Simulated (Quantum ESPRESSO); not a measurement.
**Ba in SrO: quadrupolar couplings**

Host, cell and atoms relaxed with PBE and no dispersion term (field gradients by a PBE PAW density (pw.x of a modified build of Quantum ESPRESSO, JTH datasets) with the all-electron reconstruction of Petrilli and co-workers, 22.5 Ha, k-mesh 5×5×5 through Γ):

```json
[
 {"site": "Sr (atoms 1, 3, 5, 7)", "site symmetry": "m-3m", "Vzz (10²¹ V/m²)": "0", "η_Q": "–", "∣C_Q∣ (MHz)": "0 (⁸⁷Sr)"},
 {"site": "O (atoms 2, 4, 6, 8)", "site symmetry": "m-3m", "Vzz (10²¹ V/m²)": "0", "η_Q": "–", "∣C_Q∣ (MHz)": "0 (¹⁷O)"}
]
```

Its cell: a = 5.1907 Å, b = 5.1907 Å, c = 5.1907 Å, α = 90.00°, β = 90.00°, γ = 90.00°.

Changed cell (atom 1 is the new one; 22.5 Ha, k-mesh 5×5×5 through Γ):

```
CELL_PARAMETERS angstrom
      5.31518     0.00000     0.00000
      0.00000     5.31518     0.00000
      0.00000     0.00000     5.31518
ATOMIC_POSITIONS crystal
  Ba 0.50000 0.00000 0.00000
  O  0.00000 0.00000 0.00000
  Sr 0.50000 0.50000 0.50000
  O  0.00000 0.50000 0.50000
  Sr 0.00000 0.00000 0.50000
  O  0.50000 0.00000 0.50000
  Sr 0.00000 0.50000 0.00000
  O  0.50000 0.50000 0.00000
```
The cell was made here from a computed Materials Project entry: one of 4 Sr replaced by Ba, cell and atoms relaxed (PBE without dispersion, pw.x of Quantum ESPRESSO, symmetry kept). The parent is SrO in Fm-3m. The swapped cell is a model, not a known phase. Stability against distortions was not tested.

Quadrupole moments taken as inputs (sizes, barn, from the tables of PySCF and pymatgen): ⁸⁷Sr 0.305, ¹⁷O 0.0256, ¹³⁷Ba 0.245.

Principal values are ordered |Vxx| ≤ |Vyy| ≤ |Vzz|, η = (Vxx − Vyy)/Vzz, and C_Q = eQVzz/h is given by its size. Cores are frozen. Against all-electron runs on small test molecules, this scheme's |Vzz| missed by −2 to +6 % on O.

Problem. What do the sites of the changed cell show?

Solution. 
```tsv
site	distance to atom 1 (Å)	Vzz (10²¹ V/m²)	η_Q	∣C_Q∣ (MHz)
Ba (atom 1)	–	0	–	0
O1 (atoms 2, 6, 8)	2.66	-3.13	0.00	1.94
Sr (atoms 3, 5, 7)	3.76	under 0.2	–	under 1.4
O2 (atom 4)	4.60	0	–	0
```
The swap repeats in every cell, so this is an ordered compound and not a dilute impurity.
